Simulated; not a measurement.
# Parameter sweep on RhAu (P1, 4 atoms in the cell)

```
RhAu
1.0
    4.38085     0.00000     0.00000
    0.00000     2.89999     0.00000
    0.00000     0.00000     4.47271
Rh Au
2 2
Cartesian
  3.30772   1.42940   1.43470
  1.08145   1.53643   2.97707
  3.28985   0.00890   3.65445
  1.08267  -0.07474   0.87919
```

Base run A: PBE run with an electronic-structure code, self-consistent single point.

Its settings: basis.ecutwfc = 420 eV; kpoints.mp_grid.grid = 5 8 5; kpoints.mp_grid.shift = 0.5 0.5 0.5; hamiltonian.xc = pbe; hamiltonian.pseudopotentials = {kind: paw}, with the files named one by one; scf.occupations.method = cold; scf.occupations.width = 0.1 eV.

The starting cell was generated: these elements placed on a structure prototype, without a prior relaxation; it need not be a known phase or ordering of this composition. Its atoms were displaced at random. Spin polarisation is off. In the base run, with a pressure of about 34 GPa the cell is away from its equilibrium volume at this level. In the base run, forces exceed 1 eV/Å. The program's pressure includes its estimate of the finite-basis (Pulay) stress.

ΔF is the free energy per atom less that of run A. 

| run | change | ΔF (meV/atom) | pressure (GPa) | largest force (eV/Å) | iterations |
|---|---|---|---|---|---|
| A | base | 0.00 | 34.16 | 2.250 | 6 |
| B | scf.algorithm: default → direct_min | 0.00 | 34.16 | 2.250 | 9 |
| C | scf.eigensolver.kind: default (the program chose band_cg) → davidson | 0.00 | 34.16 | 2.250 | 7 |
| D | basis.precision: default → f64 | 0.00 | 34.16 | 2.250 | 6 |
| E | scf.self_checks: default → high | 0.00 | 34.16 | 2.250 | 6 |

Runs B, C, D, E reached the same state as A (within 1 meV/atom). The fewest iterations to that state were 6 (A, D, E); the most were 9.

Keys are those of the program.
